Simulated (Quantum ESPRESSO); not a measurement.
Input and output of a self-consistent single point for LiMg (P1, 2 atoms in the cell) (Quantum ESPRESSO)

Computed with LDA (PZ), GBRV 1.5 ultrasoft (LDA) pseudopotentials (plane waves; Quantum ESPRESSO).

Input:

```fortran
&control
 calculation = 'scf',
 prefix = 'scf',
 outdir = './tmp',
 pseudo_dir = './',
 tprnfor = .true.,
 tstress = .true.,
/
&system
 ibrav = 0,
 nat = 2,
 ntyp = 2,
 ecutwfc = 40,
 ecutrho = 200,
 occupations = 'smearing',
 smearing = 'gaussian',
 degauss = 0.0073499,
/
&electrons
 conv_thr = 1e-8,
 mixing_beta = 0.7,
/
ATOMIC_SPECIES
Li     6.9400  li_lda_v1.4.uspp.F.UPF
Mg    24.3050  mg_lda_v1.4.uspp.F.UPF
CELL_PARAMETERS angstrom
   1.54575000     0.89243900     5.08105300
  -1.54575000     0.89243900     5.08105300
   0.00000000    -1.78487800     5.08105300
ATOMIC_POSITIONS crystal
Li   -0.02416200   -0.00285400    0.01715400
Mg    0.52416200    0.50285400    0.48284600
K_POINTS automatic
9 9 9  0 0 0
```

Output (repeated stretches shortened):

```
     G-vector sticks info
     --------------------
     sticks:   dense  smooth     PW     G-vecs:    dense   smooth      PW
     Sum         903     729    245                13579     9759    1925

     bravais-lattice index     =            0
     lattice parameter (alat)  =      10.1770  a.u.
     unit-cell volume          =     283.8046 (a.u.)^3
     number of atoms/cell      =            2
     number of atomic types    =            2
     number of electrons       =        13.00
     number of Kohn-Sham states=           11
     kinetic-energy cutoff     =      40.0000  Ry
     charge density cutoff     =     200.0000  Ry
     scf convergence threshold =      1.0E-08
     mixing beta               =       0.7000
     number of iterations used =            8  plain     mixing
     Exchange-correlation=  SLA  PZ   NOGX NOGC
                           (   1   1   0   0   0   0   0)

     crystal axes: (cart. coord. in units of alat)
               a(1) = (   0.287024   0.165714   0.943481 )
               a(2) = (  -0.287024   0.165714   0.943481 )
               a(3) = (   0.000000  -0.331427   0.943481 )

     reciprocal axes: (cart. coord. in units 2 pi/alat)
               b(1) = (  1.742013  1.005752  0.353302 )
               b(2) = ( -1.742013  1.005752  0.353302 )
               b(3) = (  0.000000 -2.011504  0.353302 )

     ./li_lda_v1.4.uspp.F.UPF
     Pseudo is Ultrasoft, Zval =  3.0
     Using radial grid of  751 points,  5 beta functions with:
     Q(r) pseudized with 10 coefficients,  rinner =    1.150   1.150   1.150

     ./mg_lda_v1.4.uspp.F.UPF
     Pseudo is Ultrasoft, Zval = 10.0
     Using radial grid of  821 points,  7 beta functions with:
     Q(r) pseudized with  8 coefficients,  rinner =    1.200   1.200   1.200
                                                       1.200   1.200

     atomic species   valence    mass     pseudopotential
     Li                3.00     6.94000     Li( 1.00)
     Mg               10.00    24.30500     Mg( 1.00)

     No symmetry found

   Cartesian axes

     site n.     atom                  positions (alat units)
         1        Li     tau(   1) = (  -0.0061159  -0.0101622  -0.0093046  )
         2        Mg     tau(   2) = (   0.0061159   0.0101622   1.4245259  )

     number of k points=   365  Gaussian smearing, width (Ry)=  0.0073

     Number of k-points >= 100: set verbosity='high' to print them.

     Dense  grid:    13579 G-vectors     FFT dimensions: (  45,  45,  45)

     Smooth grid:     9759 G-vectors     FFT dimensions: (  45,  45,  45)

     Initial potential from superposition of free atoms

     starting charge      12.2490, renormalised to      13.0000

     Self-consistent Calculation

     iteration #  1     ecut=    40.00 Ry     beta= 0.70
     Davidson diagonalization with overlap
     ethr =  1.00E-02,  avg # of iterations =  6.5

     total energy              =    -139.02748149 Ry
     estimated scf accuracy    <       0.97234105 Ry

     iteration #  2     ecut=    40.00 Ry     beta= 0.70
     Davidson diagonalization with overlap
     ethr =  7.48E-03,  avg # of iterations =  2.1

     total energy              =    -139.29977288 Ry
     estimated scf accuracy    <       0.32023480 Ry

     iteration #  3     ecut=    40.00 Ry     beta= 0.70
     Davidson diagonalization with overlap
     ethr =  2.46E-03,  avg # of iterations =  1.8

     total energy              =    -139.36175254 Ry
     estimated scf accuracy    <       0.00609391 Ry

   [... 3 blocks of this kind left out ...]

     iteration #  7     ecut=    40.00 Ry     beta= 0.70
     Davidson diagonalization with overlap
     ethr =  8.38E-09,  avg # of iterations =  1.8

     total energy              =    -139.36276673 Ry
     estimated scf accuracy    <       0.00000002 Ry

     iteration #  8     ecut=    40.00 Ry     beta= 0.70
     Davidson diagonalization with overlap
     ethr =  1.33E-10,  avg # of iterations =  2.8

     End of self-consistent calculation

     Number of k-points >= 100: set verbosity='high' to print the bands.

     the Fermi energy is     3.1845 ev

!    total energy              =    -139.36276673 Ry
     estimated scf accuracy    <          4.2E-10 Ry
     smearing contrib. (-TS)   =      -0.00028648 Ry
     internal energy E=F+TS    =    -139.36248025 Ry

     The total energy is F=E-TS. E is the sum of the following terms:
     one-electron contribution =    -127.65687701 Ry
     hartree contribution      =      59.72230622 Ry
     xc contribution           =     -19.57929161 Ry
     ewald contribution        =     -51.84861786 Ry

     convergence has been achieved in   8 iterations

     Forces acting on atoms (cartesian axes, Ry/au):

     atom    1 type  1   force =     0.00107371    0.00191155    0.00697114
     atom    2 type  2   force =    -0.00107371   -0.00191155   -0.00697114

     Total force =     0.010335     Total SCF correction =     0.000114

          total   stress  (Ry/bohr**3)                   (kbar)     P=      -13.35
  -0.00009831  -0.00000494  -0.00000085          -14.46       -0.73       -0.13
  -0.00000494  -0.00008688   0.00000776           -0.73      -12.78        1.14
  -0.00000085   0.00000776  -0.00008713           -0.13        1.14      -12.82

   JOB DONE.
```

The run converged in 8 iterations.

The starting cell comes from a database of computed structures (which also holds hypothetical and non-ambient phases and stackings), without a prior relaxation at this level. Its atoms were displaced at random from the sites of space group no. 166.

Cost on one core of a shared machine: roughly 2 min.
